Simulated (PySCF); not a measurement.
Lowest empty level (eV) of eight silicon and germanium compounds: PBE beside r2SCAN, computed with PySCF for isolated molecules in the bases named; differences from unrounded values. The eight are the first of their class met in an unordered collection, after screening for sound electronic states; none was chosen by its value. Each molecule has one DFT geometry for both levels.

| molecule | basis | r2SCAN | PBE | difference |
|---|---|---|---|---|
| C₃H₆O₂Si, SMILES C[C@H]1O[SiH2]C1=O | def2-TZVP | -2.58 | -2.76 | -0.18 |
| C₂H₉ClOSi₂, SMILES Cl[SiH2][SiH2]OCC | def2-TZVP | -1.39 | -1.68 | -0.29 |
| H₈N₂OSi₂, SMILES [SiH2](N)[Si@H](O)N | def2-TZVP | -0.47 | -0.84 | -0.37 |
| Si(CCH)2(Cl)(H) (C4H3ClSi), SMILES C#C[SiH](Cl)C#C | def2-TZVP | -1.91 | -2.13 | -0.22 |
| C3H7FSi, SMILES C1(F)C[SiH2]C1 | def2-TZVP | -0.18 | -0.57 | -0.38 |
| C₂H₁₀O₂Si₂, SMILES [SiH2](CC[SiH2]O)O | def2-TZVP | -0.25 | -0.68 | -0.43 |
| C4H6OSi, SMILES O=C1CC=C[SiH2]1 | def2-TZVP | -2.38 | -2.56 | -0.18 |
| Ge(OMe)(SiH3) (CH₆GeOSi), SMILES [Ge]([SiH3])[O]C (connectivity only; charge and spin as stated), neutral, multiplicity 1 | def2-TZVP | -3.28 | -3.32 | -0.04 |

PBE lies below r2SCAN in 8 and above it in 0 of the eight; the mean signed difference is -0.26 and the largest -0.43 eV.
